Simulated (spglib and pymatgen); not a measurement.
Space group P6₃/mmc (No. 194); a = b = 5.555 Å, c = 9.048 Å, α = β = 90.00°, γ = 120.00°

```json
[
 {"atom": "Ti", "site": "2a", "symmetry": "-3m.", "x": "0.0000", "y": "0.0000", "z": "0.0000"},
 {"atom": "Ti", "site": "2c", "symmetry": "-6m2", "x": "0.3333", "y": "0.6667", "z": "0.2500"},
 {"atom": "Pt", "site": "6g", "symmetry": ".2/m.", "x": "0.5000", "y": "0.5000", "z": "0.5000"},
 {"atom": "Pt", "site": "6h", "symmetry": "mm2", "x": "0.3335", "y": "0.1667", "z": "0.2500"}
]
```

The cell is strained by +2 % along [001]; perpendicular directions and fractional coordinates are kept.

**Question.** Give the symmetry of the changed crystal and its independent sites.

**Answer.** Hexagonal, point group 6/mmm (order 24, from 24), Pearson symbol hP16. Sites in one of the equivalent settings:

Space group P6₃/mmc (No. 194); a = b = 5.5554 Å, c = 9.2289 Å, α = β = 90.00°, γ = 120.00°

```json
[
 {"atom": "Ti", "site": "2a", "symmetry": "-3m.", "x": "0.0000", "y": "0.0000", "z": "0.0000"},
 {"atom": "Ti", "site": "2c", "symmetry": "-6m2", "x": "0.3333", "y": "0.6667", "z": "0.2500"},
 {"atom": "Pt", "site": "6g", "symmetry": ".2/m.", "x": "0.5000", "y": "0.5000", "z": "0.5000"},
 {"atom": "Pt", "site": "6h", "symmetry": "mm2", "x": "0.3335", "y": "0.1668", "z": "0.2500"}
]
```

The structure is the DFT-relaxed one (GGA, GGA+U or r2SCAN) of Materials Project entry mp-1189793. By spglib and pymatgen, symprec 0.01 Å.
